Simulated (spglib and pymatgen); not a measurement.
Space group Cmcm (No. 63); a = 3.6999 Å, b = 11.3785 Å, c = 6.9154 Å, α = 90.00°, β = 90.00°, γ = 90.00°

```json
[
 {"atom": "La", "site": "4c", "symmetry": "m2m", "x": "0.0000", "y": "0.5382", "z": "0.2500"},
 {"atom": "Ni", "site": "8f", "symmetry": "m..", "x": "0.0000", "y": "0.1689", "z": "0.5531"},
 {"atom": "As", "site": "4c", "symmetry": "m2m", "x": "0.0000", "y": "0.2682", "z": "0.2500"},
 {"atom": "N", "site": "4a", "symmetry": "2/m..", "x": "0.0000", "y": "0.0000", "z": "0.0000"}
]
```

Q: Compute the powder pattern for Cu Kα radiation (λ = 1.54184 Å).

A: Simulated powder pattern, Cu Kα, λ = 1.54184 Å (kinematic, ideal powder, no thermal factors, no anomalous dispersion; the 30 strongest lines at most, above 1 %, up to 2θ = 90°):

```
2θ (°)  I/Imax (%)    hkl
------  ----------  -----
25.31           11  (110)
25.77           13  (002)
30.25           14  (022)
31.45          9.3  (040)
33.85           55  (130)
34.08           49  (041)
36.32           63  (131)
36.43          100  (112)
41.09           28  (042)
42.30           15  (023)
47.13           23  (113)
49.26           32  (200)
52.64           23  (133)
52.96           13  (004)
54.25           19  (152)
55.24          8.5  (062)
59.58          7.5  (114)
61.25           17  (241)
62.62           11  (153)
62.91          5.0  (044)
63.99           23  (171)
66.02           14  (242)
66.90          7.2  (223)
75.23          9.0  (204)
76.60          8.8  (045)
77.13          5.8  (262)
77.93          6.4  (135)
79.12          9.2  (083)
83.63          5.7  (331)
83.69          8.4  (312)
```

Structure: Materials Project mp-1078408, relaxed with DFT. (spglib and pymatgen; tolerance 0.01 Å.)
